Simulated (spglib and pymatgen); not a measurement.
```cif
data_Co4P4Sr2
_chemical_formula_sum 'Sr2 Co4 P4'
_space_group_name_H-M_alt 'I4/mmm'
_space_group_IT_number 139
_space_group_name_Hall '-I 4 2'
_cell_length_a 3.79454
_cell_length_b 3.79454
_cell_length_c 11.46422
_cell_angle_alpha 90.000
_cell_angle_beta 90.000
_cell_angle_gamma 90.000
loop_
_atom_site_label
_atom_site_type_symbol
_atom_site_symmetry_multiplicity
_atom_site_Wyckoff_symbol
_atom_site_fract_x
_atom_site_fract_y
_atom_site_fract_z
_atom_site_occupancy
Sr1 Sr 2 a 0.00000 0.00000 0.00000 1
Co1 Co 4 d 0.00000 0.50000 0.25000 1
P1 P 4 e 0.00000 0.00000 0.34596 1
```

Compute the powder pattern for Cu Kα1 radiation (λ = 1.54056 Å).

Simulated powder pattern, Cu Kα1, λ = 1.54056 Å (kinematic, ideal powder, no thermal factors, no anomalous dispersion; the 30 strongest lines at most, above 1 %, up to 2θ = 90°):

| 2θ (°) | d (Å) | I/Imax (%) | hkl |
|---|---|---|---|
| 15.45 | 5.732 | 24 | (002) |
| 24.69 | 3.602 | 21 | (101) |
| 31.18 | 2.866 | 30 | (004) |
| 33.25 | 2.693 | 81 | (103) |
| 33.37 | 2.683 | 1.2 | (110) |
| 36.96 | 2.430 | 100 | (112) |
| 46.22 | 1.962 | 9.4 | (105) |
| 46.31 | 1.959 | 8.8 | (114) |
| 47.91 | 1.897 | 47 | (200) |
| 50.64 | 1.801 | 3.3 | (202) |
| 54.63 | 1.679 | 5.3 | (211) |
| 58.27 | 1.582 | 19 | (204) |
| 59.33 | 1.556 | 46 | (116) |
| 59.56 | 1.551 | 28 | (213) |
| 65.03 | 1.433 | 5.8 | (008) |
| 68.76 | 1.364 | 5.6 | (215) |
| 70.08 | 1.342 | 14 | (220) |
| 78.68 | 1.215 | 7.5 | (224) |
| 79.27 | 1.208 | 5.2 | (109) |
| 79.80 | 1.201 | 6.1 | (303) |
| 81.97 | 1.174 | 18 | (312) |
| 84.69 | 1.144 | 11 | (208) |
| 88.14 | 1.108 | 1.5 | (305) |
| 88.20 | 1.107 | 2.1 | (314) |

Coordinates from mp-5671 of the Materials Project (computed, not measured). Analysis: spglib and pymatgen, 0.01 Å.
